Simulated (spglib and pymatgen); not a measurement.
**Cu2GeSe3 in Imm2**

Space group Imm2 (No. 44); a = 3.986 Å, b = 11.725 Å, c = 5.536 Å, α = β = γ = 90.00°

| atom | site | symmetry | x | y | z |
|---|---|---|---|---|---|
| Cu | 4d | m.. | 0.0000 | 0.1669 | 0.2616 |
| Ge | 2b | mm2 | 0.0000 | 0.5000 | 0.2332 |
| Se | 4d | m.. | 0.5000 | 0.1700 | 0.4993 |
| Se | 2a | mm2 | 0.0000 | 0.0000 | 0.0070 |

The cell is strained by +2 % along [001]; perpendicular directions and fractional coordinates are kept.

### Question
Give the symmetry of the changed crystal and its independent sites.

### Answer
Orthorhombic, point group mm2 (order 4, from 4), Pearson symbol oI12. (No energy is implied.) Sites in one of the equivalent settings:

Space group Imm2 (No. 44); a = 3.986 Å, b = 11.725 Å, c = 5.647 Å, α = β = γ = 90.00°

```
atom  site  symmetry       x       y       z
----  ----  --------  ------  ------  ------
Cu      4d       m..  0.0000  0.1669  0.2616
Ge      2b       mm2  0.0000  0.5000  0.2332
Se      4d       m..  0.5000  0.1700  0.4993
Se      2a       mm2  0.0000  0.0000  0.0070
```

Structure: Materials Project mp-4728, relaxed with DFT. Worked out with spglib and pymatgen to 0.01 Å.
